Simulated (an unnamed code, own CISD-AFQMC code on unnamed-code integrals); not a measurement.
HBCl, SMILES `[BH-]Cl` (lower singlet) (charge -1, multiplicity 1). This singlet lies 0.53 eV below the relaxed triplet at the level composite: frozen-core CCSD(T) with HF/aug-cc-pVQZ and the correlation energy extrapolated as X^-3 from aug-cc-pVTZ and aug-cc-pVQZ, plus CCSDT(Q) minus CCSD(T) in aug-cc-pVDZ // PBE0-D3(BJ)/def2-TZVPD (unnamed code).

Z-matrix (Å, degrees):
```
B
H 1 1.2420
Cl 1 1.9037 2 99.10
```
Charge -1, spin multiplicity 1.

Frozen-core energies in aug-cc-pVDZ from the unnamed code at a geometry from PBE0-D3(BJ)/def2-TZVPD; the HF reference has <S^2> = 0.00 (restricted, and unstable towards unrestricted orbitals) and the T1 diagnostic is 0.014.

```json
[
 {"level": "HF", "energy (Ha)": "-484.72288", "difference from CCSDTQ (mHa)": "282.28"},
 {"level": "MP2", "energy (Ha)": "-484.96457", "difference from CCSDTQ (mHa)": "40.59"},
 {"level": "CCSD", "energy (Ha)": "-484.99437", "difference from CCSDTQ (mHa)": "10.79"},
 {"level": "CCSD(T)", "energy (Ha)": "-485.00350", "difference from CCSDTQ (mHa)": "1.67"},
 {"level": "CCSDT", "energy (Ha)": "-485.00449", "difference from CCSDTQ (mHa)": "0.67"},
 {"level": "CCSDT(Q)", "energy (Ha)": "-485.00516", "difference from CCSDTQ (mHa)": "0.00"},
 {"level": "phaseless AFQMC, CISD trial (own CISD-AFQMC code on the unnamed code integrals; ±0.34 mHa)", "energy (Ha)": "-485.00517", "difference from CCSDTQ (mHa)": "0.00"},
 {"level": "CCSDTQ", "energy (Ha)": "-485.00516", "difference from CCSDTQ (mHa)": "0.00"}
]
```
